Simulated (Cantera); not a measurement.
Predominance diagram of Li at 1500 K against the partial pressures of O₂ and F₂ (log10, bar). Cantera with NASA thermochemical tables; ideal gases at 1 bar, condensed phases pure. Candidates: Li(l), LiF(l), Li₂O(s). Only these pure phases compete in this equilibrium. Not in the tables: the peroxide.

### Question
Which phase is stable at these pairs, and which metal-bearing vapour leads over it? (-16.9, -14.7); (-5.1, -22); (-1.7, -7.3); (-13.5, -9.8); (-27, 0); (-21.9, -4.9); (-11.8, -2.4)

### Answer
```tsv
log p(O₂)	log p(F₂)	phase	chief vapour	log p (bar)
-16.9	-14.7	LiF(l)	LiF	-2.0
-5.1	-22	LiF(l)	LiF	-2.0
-1.7	-7.3	LiF(l)	LiF	-2.0
-13.5	-9.8	LiF(l)	LiF	-2.0
-27	0	LiF(l)	LiF	-2.0
-21.9	-4.9	LiF(l)	LiF	-2.0
-11.8	-2.4	LiF(l)	LiF	-2.0
```
